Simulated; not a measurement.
# Bands, cutoff and cost in G0W0 for SnSe2 (layered bulk) (P-3m1)

Aim: see how the G0W0 gap of SnSe2 (layered bulk) (P-3m1) on PBEsol moves with empty bands and screening cutoff, and what each rung costs.

Program: an electronic-structure code. Level of theory: G0W0 on PBEsol, plane waves, PAW; PAW set soft_1. Results are calculated unless marked as measured.

### 1. The structure

Symmetry: P-3m1, No. 164, trigonal system. The conventional cell has a = 3.794 Å, b = 3.794 Å, c = 5.760 Å, α = 90.00°, β = 90.00°, γ = 120.00°. Nearest to Sn lie 6 Se at 2.70 Å. Nearest to Se lie 3 Sn at 2.70 Å. It derives from Se2Sn1. Farther neighbours and most contacts between anions are not listed.

Coordinates:

```cif
data_structure
_symmetry_space_group_name_H-M 'P 1'
_symmetry_Int_Tables_number 1
_cell_length_a 3.7941
_cell_length_b 3.7941
_cell_length_c 5.7595
_cell_angle_alpha 90.000
_cell_angle_beta 90.000
_cell_angle_gamma 120.000
_cell_volume 71.80
loop_
_atom_site_label
_atom_site_type_symbol
_atom_site_fract_x
_atom_site_fract_y
_atom_site_fract_z
_atom_site_occupancy
Sn1 Sn 0.00000 0.00000 0.50000 1
Se2 Se 0.33333 0.66667 0.77474 1
Se3 Se 0.66667 0.33333 0.22526 1
```

The structure was relaxed with PBEsol-D3(BJ). The runs that relaxed it are not among those shown.

### 2. 75 empty bands, screening to 60 eV

G0W0 replaces the xc potential by the self-energy, built once from these orbitals. Only a window of levels is corrected, while the sums run over the empty bands that the input names. This step takes PAW set soft_1 files.

The input, input.yaml:

```yaml
crystal:
  lattice:
    - [3.794110637, 0.0, 0.0]
    - [-1.8970553185, 3.2857961964, 0.0]
    - [0.0, 0.0, 5.7595302157]
  atoms:
    - { symbol: Sn, position: [0.0, 0.0, 0.5] }
    - { symbol: Se, position: [0.3333333333, 0.6666666667, 0.7747363462] }
    - { symbol: Se, position: [0.6666666667, 0.3333333333, 0.2252636538] }
kpoints:
  mp_grid: { grid: [6, 6, 4] }
hamiltonian:
  xc: pbesol
  pseudopotentials: { kind: paw, paw: { folder: soft_1 }, xc_functional: pbe }
scf:
  occupations: { method: fixed }
gw:
  n_empty_bands: 75
  ecut_chi: 60
  qp_bands: [v2, c2]
  qp_kpoints: band_edges
  screening: { model: contour_deformation }
```

The run is started by

```bash
$ dft run input.yaml --threads 2 --pin off --max-ram 92160MiB --backend cuda --events-out ev --progress --plain --runs-dir out --devices 1 --max-vram 13GiB
```

Numbers of over 12 decimals in the logs are rounded to 6 here.

What it wrote:

```text
GPUs: using 1 of 1 available (devices: 1).
Engine: dft, x86_64-unknown-linux-gnu
Pseudopotentials: kind: paw
Pseudopotential: Sn, paw, valence charge 14, recommended cutoff 420 eV (normal), soft_1/Sn.paw
Pseudopotential: Se, paw, valence charge 16, recommended cutoff 420 eV (normal), soft_1/Se.paw
Functional definition: PBEsol
  exchange = pbesol_x
  correlation = pbesol_c
device memory: the entry about to start is reckoned to put 0.8 GiB on a device that reports 50.0 GiB free (of which the cap on the GPU budget leaves the run 13.0 GiB)
GPU FFT provider: cuFFT
GPU libraries: cuBLAS 13.8.2, cuFFT 12.4.0, cuSOLVER 12.3.4
Crystal: 3 atoms, lattice volume = 71.802 Å³
Basis set: ecut = 420 eV, 1411 PW (Γ)
Bands: 28, of which v1, the nominal top of the filled ones, is band 23 counted from 1 (22 counted from 0)
Symmetry: 12 space group operations
Space group: P-3m1 (ITA 164), of the structure as read, at distance tolerance 4.2e-5 Å
k-points: 24 of 144
Non-local potential: Sn, projectors of the file, l = 0: 2, l = 1: 2, l = 2: 2, l = 3: 1
Non-local potential: Se, projectors of the file, l = 0: 2, l = 1: 2, l = 2: 3, l = 3: 1
PAW form: soft (Blöchl's): semilocal exchange-correlation on the pseudo side does not see the compensation charge
PAW frozen core: Sn, regenerated for the run's functional, and the local potential with it (the file was generated under x = pbe(κ = 0.804, μ = 0.219515), c = pbe(β = 0.066725))
PAW frozen core: Se, regenerated for the run's functional, and the local potential with it (the file was generated under x = pbe(κ = 0.804, μ = 0.219515), c = pbe(β = 0.066725))
PAW one-centre angular grid: Sn, 590 points (default); XC on 64 Gauss nodes
PAW one-centre angular grid: Se, 590 points (default); XC on 64 Gauss nodes
Initial density: superposition of atomic densities (chi_scale 0.1, normalization cell, long waves kept (reshape's long-wave potential 0.07 eV rms))
Initial wavefunctions: pseudopotential atomic-orbital guess
GPU buffer pool allocated for 29160 grid points (all kernels)
GPU transforms: local potential and band sums: pruned to the plane-wave sphere, on 25×25×40
Functional: x = pbesol(κ = 0.804, μ = 0.123457), c = pbesol(β = 0.046)
SCF iter   1: F=—  HF=-16799.698472 eV  |F-HF|=—  |Δ(HF+E_count)|=         —  Δρ=3.32e-2  dr2=1.67e0  ethr=3.10e-3  ⟨swp⟩=4.9  Hψ=2516  notcnv=0  defer=62
preconditioner: auto → Resta (q_TF=auto, 2.533 Å⁻¹)  ε∞=4.1  [insulator: Δε(μ)=0.202 eV  Ē_g=9.944 eV  n_scr=22 (ndim 8)  ℏωp=17.5 eV  f_vac=0.012  ε∞_Penn≈4.1]
SCF iter   2: F=—  HF=-16799.322604 eV  |F-HF|=—  |Δ(HF+E_count)|=   3.76e-1  Δρ=1.64e-2  dr2=2.34e-1  ethr=3.10e-3  ⟨swp⟩=2.0  Hψ=976  notcnv=0  defer=34
SCF iter   3: F=—  HF=-16799.259747 eV  |F-HF|=—  |Δ(HF+E_count)|=   6.29e-2  Δρ=5.17e-3  dr2=1.51e-2  ethr=5.08e-4  ⟨swp⟩=2.0  Hψ=817  notcnv=0  defer=66
SCF iter   4: F=—  HF=-16799.257694 eV  |F-HF|=—  |Δ(HF+E_count)|=   2.05e-3  Δρ=1.08e-3  dr2=1.22e-3  ethr=3.29e-5  ⟨swp⟩=2.0  Hψ=1248  notcnv=0  defer=68
SCF iter   5: F=—  HF=-16799.257613 eV  |F-HF|=—  |Δ(HF+E_count)|=   8.10e-5  Δρ=4.60e-4  dr2=1.52e-4  ethr=2.66e-6  ⟨swp⟩=2.0  Hψ=1251  notcnv=0  defer=69
SCF iter   6: F=—  HF=-16799.257746 eV  |F-HF|=—  |Δ(HF+E_count)|=   1.33e-4  Δρ=1.29e-4  dr2=1.40e-5  ethr=3.31e-7  ⟨swp⟩=3.0  Hψ=1245  notcnv=0  defer=68
SCF iter   7: F=—  HF=-16799.257760 eV  |F-HF|=—  |Δ(HF+E_count)|=   1.45e-5  Δρ=3.25e-5  dr2=7.36e-7  ethr=3.05e-8  ⟨swp⟩=2.0  Hψ=984  notcnv=0  defer=26
SCF iter   8: F=-16799.257762 eV  HF=-16799.257762 eV  |F-HF|=4.59e-8  |Δ(HF+E_count)|=   1.25e-6  Δρ=6.00e-6  dr2=4.54e-8  ethr=2.17e-10  ⟨swp⟩=9.0  Hψ=2902  notcnv=0
SCF 1 converged in 8 iterations: F = -16799.257762 eV  dr2 = 4.54e-8
  greatest PAW one-centre occupation: 1.000 electrons in one spin orbital (limit 2), on the Se atom at site 2 (counted from 0), in its partial waves of l = 2
device memory: the entry about to start is reckoned to put 0.9 GiB (of the 0.9 GiB reckoned in all, the device holds 0.1 GiB already) on a device that reports 47.6 GiB free (of which the cap on the GPU budget leaves the run 12.9 GiB)
NSCF: frozen V_eff on 24 k-points, pencils in batches of 32, up to order 112
the band table was solved once the SCF had ended and its energy, with any forces and stress, was formed, with the checks that follow a solve (2822 applications of the Hamiltonian). They found nothing against the state; the energy, forces and stress were not computed again (output.eigenvalues in the input reference)
device memory: the entry about to start is reckoned to put 1.5 GiB on a device that reports 47.6 GiB free (of which the cap on the GPU budget leaves the run 13.0 GiB)
NSCF: frozen V_eff on 24 k-points
G₀W₀ screening: q 1/24
[... further progress lines ...]
device memory: the entry about to start is reckoned to put 0.4 GiB on a device that reports 56.9 GiB free (of which the cap on the GPU budget leaves the run 13.0 GiB)
NSCF: frozen V_eff on 1 k-points
device memory: the entry about to start is reckoned to put 0.4 GiB on a device that reports 56.9 GiB free (of which the cap on the GPU budget leaves the run 13.0 GiB)
NSCF: frozen V_eff on 1 k-points
[...]
Free energy (F): -16799.257762 eV
Harris-Foulkes:  -16799.257762 eV  (|F-HF|=4.59e-8)
Internal energy: -16799.257762 eV  (E = F + TS)
E sigma→0 (E₀):  -16799.257762 eV
Fermi energy:    9.139870 eV
--- Per-component energies (eV) ---
  E_band       = -827.335585
  E_kinetic    = 391.742927
  E_local      = -6203.165695  (includes V_loc(G=0)·N_el)
  E_nonlocal   = -558.244491
  E_hartree    = 3254.519922
  E_xc         = -294.080214
  E_vxc        = -261.535690  (∫ρ·V_xc dr)
  E_paw        = -8470.588406  (= ΣΔE_a)
  E_vpaw       = -705.170896  (= ΣTr[D̂ρ^β])
  E_aug_tail   = -0.000483  (compensation charges beyond the density's cutoff)
  E_ewald      = -4921.743065
  E_core_change = 2.301743  (= ΣΔE_core)
  E_smearing   = -0.000000  (= −TS)
  E_closure    = 0.000000  (closes the sum)
  Σ components = -16799.257762   (vs F -16799.257762, Δ=0.00e0)
--- Band table (eV; the first three rows and the last of 24) ---
  k-point 0: bands = [... 19 lower, 8.2888, 8.3582, 8.3582, 9.0915, 9.7780, 11.9081, 13.5880, 13.5880, ... 1 higher]
  k-point 1: bands = [... 19 lower, 8.1072, 8.1072, 8.6124, 8.6124, 10.9306, 11.9386, 13.2939, 13.2939, ... 1 higher]
  k-point 2: bands = [... 19 lower, 8.0344, 8.0344, 8.7629, 8.7629, 11.7181, 11.7471, 13.0266, 13.0266, ... 1 higher]
  k-point 23: bands = [... 19 lower, 4.3090, 4.8035, 8.7835, 8.7835, 11.4977, 13.1000, 13.1000, 14.5960, ... 1 higher]
--- G₀W₀: contour deformation, 8 samples at zero and on the imaginary axis and 2 off it, 144 q-points, 75 empty bands' worth ---
  eigenvalues of the whole cell's RPA ε∞ on this k-mesh (on a slab, of 1 + 4πα/V) = 18.4026, 18.4026, 21.4714; static W/v taken at q = 0 is 0.051744
  bands read: the sum over 98 bands ends inside a degenerate multiplet in 3 slots, whose members it reads at an even weight; the widest, k=0: bands 98 to 99 (counted from 1) at 1/2 each
  gw.qp_kpoints: band_edges: 18 of 24 stored k-points solved, in 1 pass; an edge of the gap read off the rows below is read off those points alone
    valence top: of the k-points left out ik 1 came nearest to being solved in a further pass, in band 23 (counted from 1, as in the quasiparticle table): it holds the edge there only if its correction is more favourable than any solved in that band by at least 0.501 eV; those differ by 0.141 eV
    conduction bottom: of the k-points left out ik 18 came nearest to being solved in a further pass, in band 24 (counted from 1, as in the quasiparticle table): it holds the edge there only if its correction is more favourable than any solved in that band by at least 0.896 eV; those differ by 0.201 eV
  `?` marks the rows in doubt; gw_qp.tsv's column doubts and the gw_qp event give each row's grounds
    ik  band        ε_KS         Σx   Σc(E_QP)       V_xc       Z   E_QP_lin       E_QP  E_QP is
     0    22      8.3582   -17.5390     2.0594   -15.5073  0.7205     8.3859     8.3860  root
     0    23      9.0915   -17.6830     1.8095   -15.9655  0.7396     9.1832     9.1835  root
     0    24      9.7780   -12.3666    -2.9042   -15.9083  0.7715    10.4489    10.4155  root ?
     0    25     11.9081    -8.2527    -3.8145   -12.5377  0.7745    12.3882    12.3787  root
     2    22      8.7629   -17.6307     1.8448   -15.8294  0.7350     8.8063     8.8064  root
     2    23      8.7629   -17.6307     1.8448   -15.8294  0.7350     8.8063     8.8064  root
     2    24     11.7181   -12.1989    -3.5222   -16.3526  0.7437    12.3743    12.3496  root ?
     2    25     11.7471    -8.5855    -3.8618   -12.9795  0.7767    12.2930    12.2793  root ?
     3    22      8.8405   -17.6973     1.8923   -15.8510  0.7358     8.8865     8.8866  root
     3    23      9.1399   -17.5875     1.7978   -15.8552  0.7386     9.2053     9.2054  root
     3    24     11.1753   -12.5167    -3.2285   -16.3588  0.7424    11.8131    11.7888  root
     3    25     12.5632    -8.5427    -4.0046   -13.0763  0.7715    13.1063    13.0923  root ?
     4    22      8.1818   -17.3293     2.1055   -15.2503  0.7176     8.2083     8.2083  root
     4    23      8.4386   -17.5568     2.0968   -15.4802  0.7253     8.4589     8.4589  root
     4    24     10.5948   -11.6057    -3.0610   -15.2188  0.7534    11.1635    11.1470  root
     4    25     13.1088    -8.9227    -4.1193   -13.5911  0.7621    13.6726    13.6579  root
     6    22      8.7331   -17.3895     1.9149   -15.5078  0.7331     8.7661     8.7663  root
     6    23      8.8521   -17.5826     1.8248   -15.8014  0.7363     8.8956     8.8957  root
     6    24     11.4042   -11.8545    -3.4574   -15.9108  0.7394    12.0222    12.0030  root
     6    25     12.6050    -9.4405    -3.9374   -13.9650  0.7711    13.2118    13.1920  root
     7    22      8.0546   -16.5027     1.9311   -14.5892  0.7196     8.0721     8.0723  root
     7    23      8.8050   -17.6608     1.8821   -15.8112  0.7349     8.8375     8.8375  root
     7    24     10.5754   -11.5206    -3.0683   -15.0842  0.7472    11.0825    11.0707  root
     7    25     12.6460    -8.6758    -3.9978   -13.2116  0.7716    13.1979    13.1840  root ?
     8    22      7.7199   -16.8538     2.1580   -14.7133  0.7180     7.7375     7.7375  root
     8    23      8.3271   -17.4357     2.0984   -15.3413  0.7214     8.3311     8.3311  root
     8    24      9.6168   -11.4590    -2.7076   -14.6498  0.7602    10.1085    10.0999  root
     8    25     13.1055    -8.1302    -4.0745   -12.6743  0.7652    13.5841    13.5751  root
     9    22      7.5904   -16.8147     2.2193   -14.5925  0.7084     7.5876     7.5876  root
[...]
14    25     13.8872   -10.1846    -4.2262   -15.0536  0.7554    14.5712    14.5300  root ?
[...]
21    22      6.6777   -16.6454     2.8354   -13.7608  0.7013     6.6283     6.6285  root
    21    23      6.6777   -16.6454     2.8354   -13.7608  0.7013     6.6283     6.6285  root
    21    24      9.5107   -10.6623    -2.7577   -13.8564  0.7593     9.9535     9.9471  root
    21    25     15.4974    -9.8292    -4.9015   -15.3602  0.7178    16.1553    16.1271  root
    23    22      8.7835   -17.5207     1.9027   -15.6416  0.7320     8.8071     8.8071  root
    23    23      8.7835   -17.5207     1.9027   -15.6416  0.7320     8.8071     8.8071  root
    23    24     11.4977   -12.1089    -3.6857   -16.3976  0.7144    12.1186    12.1006  root
    23    25     13.1000    -8.3996    -4.0315   -12.9402  0.7692    13.6216    13.6090  root
[key lines of the parts left out:]
SCF converged after 8 iterations
```

The job ended after 21 s (1 × NVIDIA H100 80GB HBM3 (shared by 6 runs) with 2 threads of AMD EPYC 7R13 (Zen 3), shared host; peak memory 1.1 GiB; 26 s of CPU time).

The column dr2 measures how far the density is from self-consistency, as an energy; F and HF (Harris–Foulkes) agree once it is small.

Numbers from this step:

```yaml
bands_summed: 98
rpa_eps_infinity_on_this_mesh_eigenvalues: 18.40, 18.40, 21.47
plane_waves_in_the_screening_matrix: 85
q_points_in_the_mesh: 144
g0w0_gap_on_the_mesh: 0.7417 eV
k_of_the_valence_top: 0, 0.1667, 0
k_of_the_conduction_bottom: 0.3333, 0.3333, 0
starting_gap_on_the_mesh: 0.3708 eV
z_at_the_valence_top: 0.7386
z_at_the_conduction_bottom: 0.7593
least_direct_g0w0_gap_on_the_computed_points: 1.232 eV
```

The gap on the mesh goes from 0.37 eV to 0.74 eV, a correction of +0.37 eV. Between the two edge states, bare exchange in place of the xc potential would open the gap by 4.93 eV, and correlation takes back 4.56 eV.

### 3. 299 empty bands, screening to 150 eV

Another rung: the empty bands reach about as high as the screening cutoff, so the two stay in balance.

Edit input.yaml of step 2 so:

```diff
@@ -17,4 +17,4 @@
 gw:
-  n_empty_bands: 75
-  ecut_chi: 60
+  n_empty_bands: 299
+  ecut_chi: 150.0
   qp_bands: [v2, c2]
```

What it wrote:

```text
GPUs: using 1 of 1 available (devices: 1).
[...]
GPU FFT provider: cuFFT
GPU libraries: cuBLAS 13.8.2, cuFFT 12.4.0, cuSOLVER 12.3.4
Crystal: 3 atoms, lattice volume = 71.802 Å³
Basis set: ecut = 420 eV, 1411 PW (Γ)
Bands: 28, of which v1, the nominal top of the filled ones, is band 23 counted from 1 (22 counted from 0)
Symmetry: 12 space group operations
[...]
k-points: 24 of 144
[...]
GPU buffer pool allocated for 29160 grid points (all kernels)
[...]
SCF iter   1: F=—  HF=-16799.698472 eV  |F-HF|=—  |Δ(HF+E_count)|=         —  Δρ=3.32e-2  dr2=1.67e0  ethr=3.10e-3  ⟨swp⟩=4.9  Hψ=2516  notcnv=0  defer=62
[...]
SCF iter   8: F=-16799.257762 eV  HF=-16799.257762 eV  |F-HF|=4.59e-8  |Δ(HF+E_count)|=   1.25e-6  Δρ=6.00e-6  dr2=4.54e-8  ethr=2.17e-10  ⟨swp⟩=9.0  Hψ=2902  notcnv=0
SCF 1 converged in 8 iterations: F = -16799.257762 eV  dr2 = 4.54e-8
[...]
NSCF: frozen V_eff on 24 k-points, pencils in batches of 32, up to order 112
[...]
NSCF: frozen V_eff on 24 k-points
G₀W₀ screening: q 1/24
[... further progress lines ...]
[...]
SCF converged after 8 iterations
Free energy (F): -16799.257762 eV
[...]
Internal energy: -16799.257762 eV  (E = F + TS)
E sigma→0 (E₀):  -16799.257762 eV
Fermi energy:    9.139870 eV
[...]
--- Band table (eV; the first three rows and the last of 24) ---
  k-point 0: bands = [... 19 lower, 8.2888, 8.3582, 8.3582, 9.0915, 9.7780, 11.9081, 13.5880, 13.5880, ... 1 higher]
  k-point 1: bands = [... 19 lower, 8.1072, 8.1072, 8.6124, 8.6124, 10.9306, 11.9386, 13.2939, 13.2939, ... 1 higher]
  k-point 2: bands = [... 19 lower, 8.0344, 8.0344, 8.7629, 8.7629, 11.7181, 11.7471, 13.0266, 13.0266, ... 1 higher]
  k-point 23: bands = [... 19 lower, 4.3090, 4.8035, 8.7835, 8.7835, 11.4977, 13.1000, 13.1000, 14.5960, ... 1 higher]
[...]
0    22      8.3582   -17.5390     1.6303   -15.5073  0.7162     7.9478     7.9569  root
     0    23      9.0915   -17.6830     1.3106   -15.9655  0.7350     8.6776     8.6847  root
     0    24      9.7780   -12.3666    -3.3691   -15.9083  0.7680     9.9514     9.9506  root
     0    25     11.9081    -8.2527    -4.1527   -12.5377  0.7727    12.0409    12.0405  root
     2    22      8.7629   -17.6307     1.3886   -15.8294  0.7301     8.3424     8.3501  root
     2    23      8.7629   -17.6307     1.3886   -15.8294  0.7301     8.3424     8.3501  root
     2    24     11.7181   -12.1989    -4.0144   -16.3526  0.7384    11.8575    11.8574  root
     2    25     11.7471    -8.5855    -4.2206   -12.9795  0.7751    11.9213    11.9205  root
[...]
23    22      8.7835   -17.5207     1.4508   -15.6416  0.7273     8.3457     8.3552  root
    23    23      8.7835   -17.5207     1.4508   -15.6416  0.7273     8.3457     8.3552  root
    23    24     11.4977   -12.1089    -4.1795   -16.3976  0.7103    11.6074    11.6069  root
    23    25     13.1000    -8.3996    -4.3867   -12.9402  0.7680    13.2545    13.2539  root
```

It took 41 s on 1 × NVIDIA H100 80GB HBM3 (shared by 6 runs) with 2 threads; peak memory 1.7 GiB.

Numbers from this step:

```yaml
bands_summed: 322
rpa_eps_infinity_on_this_mesh_eigenvalues: 18.25, 18.25, 21.45
plane_waves_in_the_screening_matrix: 299
q_points_in_the_mesh: 144
g0w0_gap_on_the_mesh: 0.8304 eV
k_of_the_valence_top: 0, 0.1667, 0
k_of_the_conduction_bottom: 0.3333, 0.3333, 0
starting_gap_on_the_mesh: 0.3708 eV
z_at_the_valence_top: 0.7338
z_at_the_conduction_bottom: 0.7561
least_direct_g0w0_gap_on_the_computed_points: 1.266 eV
```

Against the run with 6×6×4 mesh, 75 empty bands, screening to 60 eV, PAW set soft_1 files, the gap moves by +0.09 eV.

### 4. Side by side

Times are wall times on 1 × NVIDIA H100 80GB HBM3 (shared by 6 runs) with 2 threads of AMD EPYC 7R13 (Zen 3), shared host, good to a factor of about two.

| mesh | files | frequency | bands summed | cutoff (eV) | start (eV) | G0W0 (eV) | time | host memory (GiB) |
| --- | --- | --- | --- | --- | --- | --- | --- | --- |
| 6×6×4 | PAW set soft_1 | contour deformation | 98 | 60 | 0.371 | 0.742 | 21 s | 1.1 |
| 6×6×4 | PAW set soft_1 | contour deformation | 322 | 150 | 0.371 | 0.830 | 41 s | 1.7 |

How the two edges are built up, in eV (the quasiparticle level is the starting level plus Σx plus Σc less Vxc):

| run | edge | start | Σx | Σc | Vxc | Z | QP |
| --- | --- | --- | --- | --- | --- | --- | --- |
| 98 bands | valence top | 9.14 | -17.59 | 1.80 | -15.86 | 0.74 | 9.21 |
| 98 bands | conduction bottom | 9.51 | -10.66 | -2.76 | -13.86 | 0.76 | 9.95 |
| 322 bands | valence top | 9.14 | -17.59 | 1.32 | -15.86 | 0.73 | 8.72 |
| 322 bands | conduction bottom | 9.51 | -10.66 | -3.15 | -13.86 | 0.76 | 9.55 |

### 5. Summary of results

| Property | Result |
| --- | --- |
| 98 bands, 60 eV | 0.742 eV |
| 322 bands, 150 eV | 0.830 eV |
| estimated limit in bands and cutoff | 0.87 eV |
| mesh and start | 6×6×4, PBEsol |

**Reading.** A line in one over the bands through the two rungs gives 0.87 eV, +0.04 eV from the top rung; with two points alone it is an unchecked estimate. The rungs stand 0.13 eV (98 bands) and 0.04 eV (322 bands) from it. From 98 to 322 bands the gap moves by +0.09 eV. Σc changes by −0.48 eV at the valence top and −0.39 eV at the conduction bottom, so the levels themselves move more than the gap between them. The 6×6×4 mesh misses a band edge: over a band path and the mesh of a run apart the PBEsol gap is 0.21 eV, so the G0W0 gap over the zone may lie about 0.16 eV below its value on the mesh. The 6×6×4 mesh is coarse for this cell (its supercell is 23 Å along the shortest edge). The RPA ε∞ on it, from the PBEsol start, is 18.25 and 21.45; such meshes misread the long-range screening, most where the gap is narrow. The many-body steps are scalar-relativistic: spin-orbit coupling is not in them.

[Paths, hosts, dates, memory and timing lines, banners, echoed tables and standing remarks are left out of the program output.]

[Logs are printed without paths, hosts, clocks, repeated set-up lines and the standing remarks that a program may print on its own settings, such as how far it seeks lower states.]

[Runs of the session that timed out or met a known fault of the program may be left out.]

[Cells called generated may have been cut or substituted from an entry of the Crystallography Open Database or the Materials Project.]

[Hosts, paths, dates, database ids (printed as entryN), source tags and the programs' standing remarks are cut or masked in the printed files.]
